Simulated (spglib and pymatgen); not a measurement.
**SrRuO$_{3}$ in Pnma**

Space group Pnma (No. 62); a = 5.543 Å, b = 7.877 Å, c = 5.575 Å, α = β = γ = 90.00°

```json
[
 {"atom": "Sr", "site": "4c", "symmetry": ".m.", "x": "0.0224", "y": "0.2500", "z": "0.9966"},
 {"atom": "Ru", "site": "4b", "symmetry": "-1", "x": "0.0000", "y": "0.0000", "z": "0.5000"},
 {"atom": "O", "site": "8d", "symmetry": "1", "x": "0.2209", "y": "0.5287", "z": "0.2210"},
 {"atom": "O", "site": "4c", "symmetry": ".m.", "x": "0.4963", "y": "0.2500", "z": "0.0552"}
]
```

How many optical modes are there at Γ, of which symmetry, and which show in IR and Raman spectra?

Point group mmm, 20 atoms in the primitive cell, 60 modes. Γ = 7Ag + 5B1g + 7B2g + 5B3g + 8Au + 10B1u + 8B2u + 10B3u. Acoustic: B1u + B2u + B3u. IR active: 9B1u + 7B2u + 9B3u. Raman active: 7Ag + 5B1g + 7B2g + 5B3g. Silent: 8Au. (Labels as in phonopy's character tables, standard setting.)

The structure is the DFT-relaxed one (GGA, GGA+U or r2SCAN) of Materials Project entry mp-22390. Analysis: spglib and pymatgen, 0.01 Å.
